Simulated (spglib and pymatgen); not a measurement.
An unreduced description of a crystal follows.

```yaml
crystal:
  lattice:
    - [6.14823, 3.79899, 2.36803]
    - [-2.23735, 0.52717, -7.24962]
    - [-2.45328, 8.10427, -6.63200]
  atoms:
    - { symbol: Bi, position: [0.92347, 0.37162, 0.51352] }
    - { symbol: Cl, position: [0.92347, 0.37162, 0.76725] }
    - { symbol: Cl, position: [0.41601, 0.86416, 0.76725] }
    - { symbol: Cl, position: [0.92347, 0.86416, 0.76725] }
    - { symbol: Cl, position: [0.43093, 0.87908, 0.25979] }
    - { symbol: Cl, position: [0.92347, 0.37162, 0.25979] }
    - { symbol: Cl, position: [0.92347, 0.87908, 0.25979] }
    - { symbol: Cs, position: [0.42347, 0.37162, 0.26352] }
    - { symbol: Cs, position: [0.42347, 0.37162, 0.76352] }
    - { symbol: Li, position: [0.92347, 0.37162, 0.01352] }
```

Determine the space group and list the independent atoms.

Cubic, point group m-3m, Pearson symbol cF40; the primitive cell holds 10 atoms. Sites, in one of the equivalent choices of origin:

Space group Fm-3m (No. 225); a = b = c = 10.7555 Å, α = β = γ = 90.00°

```csv
atom,site,symmetry,x,y,z
Cs,8c,-43m,0.2500,0.2500,0.2500
Li,4b,m-3m,0.5000,0.5000,0.5000
Bi,4a,m-3m,0.0000,0.0000,0.0000
Cl,24e,4m.m,0.0000,0.0000,0.2537
```

The structure is the DFT-relaxed one (GGA, GGA+U or r2SCAN) of Materials Project entry mp-1111851. By spglib and pymatgen, symprec 0.01 Å.
